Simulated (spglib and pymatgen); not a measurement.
NiPbF$_{6}$: a form to analyse

NiPbF6: trigonal, a = 5.0794 Å, b = 5.0794 Å, c = 14.1865 Å, α = 90.00°, β = 90.00°, γ = 120.00°.

Problem. Compute d for (0 -1 3) and (120) and their interplanar angle.

Solution. d(0 -1 3) = 3.221 Å, d(120) = 1.663 Å, angle between normals 133.8°; both lie in the zone [-6 3 1].

Problem. Give the spacings of the planes (031) and (-2 3 3) and the angle between them.

Solution. d(031) = 1.459 Å, d(-2 3 3) = 1.569 Å, angle between normals 42.0°; both lie in the zone [3 -1 3].

Problem. Give the spacings of the planes (-1 2 0) and (-1 3 -2) and the angle between them.

Solution. d(-1 2 0) = 2.540 Å, d(-1 3 -2) = 1.619 Å, angle between normals 17.0°; both lie in the zone [-4 -2 -1].

Coordinates from mp-20854 of the Materials Project (computed, not measured). Worked out with spglib and pymatgen to 0.01 Å.
